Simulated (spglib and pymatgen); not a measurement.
An unreduced description of a crystal follows.

```
CELL_PARAMETERS angstrom
      8.37090     4.58940     0.95958
      3.44112     4.10247   -10.12055
     -0.15552     4.85800    -1.99882
ATOMIC_POSITIONS crystal
  Fe 0.15026 0.01405 0.12229
  Fe 0.29126 0.29145 0.23449
  Fe 0.51686 0.52205 0.15309
  Fe 0.65786 0.79945 0.26529
  H  0.05986 0.55755 0.83899
  H  0.74826 0.25595 0.54859
  Na 0.08236 0.73585 0.07469
  Na 0.72576 0.07765 0.31289
  O  0.36026 0.63345 0.33449
  O  0.44786 0.18005 0.05309
  O  0.75686 0.81725 0.51379
  O  0.49706 0.65055 0.64309
  O  0.99286 0.62885 0.67219
  O  0.55166 0.28665 0.41659
  O  0.24226 0.81525 0.50709
  O  0.73496 0.53855 0.07139
  O  0.05126 0.99625 0.87379
  O  0.84516 0.72735 0.02589
  O  0.56586 0.99825 0.88049
  O  0.07316 0.27495 0.31619
  O  0.81526 0.18465 0.71539
  O  0.96296 0.08615 0.36169
  O  0.25646 0.52685 0.97099
  O  0.31106 0.16295 0.74449
  P  0.33876 0.65755 0.60359
  P  0.82416 0.67715 0.83439
  P  0.98396 0.13635 0.55319
  P  0.46936 0.15595 0.78399
```

Q: Determine the space group and list the independent atoms.

A: Triclinic, point group -1, Pearson symbol aP28; the primitive cell holds 28 atoms. Sites, in one of the equivalent choices of origin:

Space group P-1 (No. 2); a = 5.255 Å, b = 8.915 Å, c = 9.029 Å, α = 94.88°, β = 100.37°, γ = 104.85°

| atom | site | symmetry | x | y | z |
|---|---|---|---|---|---|
| Na | 2i | 1 | 0.3883 | 0.1709 | 0.6783 |
| Fe | 2i | 1 | 0.2180 | 0.1073 | 0.2538 |
| Fe | 2i | 1 | 0.6874 | 0.3847 | 0.1128 |
| H | 2i | 1 | 0.0482 | 0.6508 | 0.3442 |
| P | 2i | 1 | 0.8311 | 0.2296 | 0.4201 |
| P | 2i | 1 | 0.0953 | 0.2492 | 0.9347 |
| O | 2i | 1 | 0.0938 | 0.1794 | 0.4411 |
| O | 2i | 1 | 0.2861 | 0.2562 | 0.0930 |
| O | 2i | 1 | 0.5833 | 0.0895 | 0.3528 |
| O | 2i | 1 | 0.0600 | 0.0915 | 0.8382 |
| O | 2i | 1 | 0.1597 | 0.6318 | 0.6691 |
| O | 2i | 1 | 0.1764 | 0.7267 | 0.0438 |
| O | 2i | 1 | 0.2497 | 0.3799 | 0.8524 |
| O | 2i | 1 | 0.2107 | 0.7221 | 0.4112 |

The structure is the DFT-relaxed one (GGA, GGA+U or r2SCAN) of Materials Project entry mp-1193301. Worked out with spglib and pymatgen to 0.01 Å.
